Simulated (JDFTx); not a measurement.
- surface: FeCo(100), Co outermost, slab composition Fe2Co3
- bulk: FeCo, Pm-3m, lattice of mp-2090 (not re-optimised)
- slab: 5 atoms in 5 planes, 1x1, 5.7 Å between the outermost planes
- in-plane cell: 2.839 × 2.839 Å, 8.06 Å²
- cell height: 21.7 Å
- sampling: 10×10×1 k mesh, Fermi smearing 0.004 Ha, spin-polarised from a ferromagnetic start

Whether this polymorph is the ambient one wasn't checked.

Computed with a modified build of JDFTx: PBE, GBRV ultrasoft potentials, plane waves to 20/100 Ha. Vacuum. The outer atoms relax from bulk positions, keeping the cell's symmetry; the lattice is not PBE's own optimum in this code, and that strain can shift the moves by a few hundredths of an ångström. Input:

```
lattice \
  5.3649891596 0.0000000000 0.0000000000 \
  0.0000000000 5.3649891596 0.0000000000 \
  0.0000000000 0.0000000000 41.0070569044
coords-type Lattice
ion Co 0.5000000000 0.5000000000 -0.1308308760 1
ion Co 0.5000000000 0.5000000000 0.0000000000 0
ion Co 0.5000000000 0.5000000000 0.1308308760 1
ion Fe 0.0000000000 0.0000000000 -0.0654154380 0
ion Fe 0.0000000000 0.0000000000 0.0654154380 0
ion-species pseudo/co_pbe_v1.2.upf
ion-species pseudo/fe_pbe_v1.5.upf
elec-cutoff 20 100
elec-ex-corr gga-PBE
coulomb-interaction Slab 001
coulomb-truncation-embed 0 0 0
kpoint-folding 10 10 1
elec-smearing Fermi 0.004
elec-n-bands 57
spintype z-spin
elec-initial-magnetization 9.9 no
initial-magnetic-moments Co 1.7 1.7 1.7 Fe 2.4 2.4
electronic-scf nIterations 100 energyDiffThreshold 1e-07 mixFraction 0.3
ionic-minimize nIterations 10 energyDiffThreshold 1e-5 knormThreshold 4e-4
dump-name vac.$VAR
dump End State Ecomponents EigStats BandEigs Forces ElecDensity IonicPositions Fillings Kpoints Dtot
```

Task: How far do the free atoms of the upper face move along the normal, and how much energy is released?

Result: Co (atom 3) -0.12 Å (positive: outward). The free energy falls by 0.097 eV per cell, 97 mJ/m².
